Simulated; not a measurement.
Space group P6₃/mmc (No. 194); a = b = 3.652 Å, c = 4.927 Å, α = β = 90.00°, γ = 120.00°

```tsv
atom	site	symmetry	x	y	z
Ni	2a	-3m.	0.0000	0.0000	0.0000
Ge	2c	-6m2	0.3333	0.6667	0.2500
```

### Question
Decompose the zone-centre vibrations into irreducible representations and say which are IR or Raman active.

### Answer
Point group 6/mmm, 4 atoms in the primitive cell, 12 modes. Γ = B1g + E2g + 2A2u + B2u + 2E1u + E2u. Acoustic: A2u + E1u. IR active: A2u + E1u. Raman active: E2g. Silent: B1g + B2u + E2u. (Labels as in phonopy's character tables, standard setting.)

The structure was relaxed: PBE, not spin-polarised, no dispersion term. These elements were put into this structure type; it need not be a real phase. (spglib and pymatgen; tolerance 0.01 Å.)
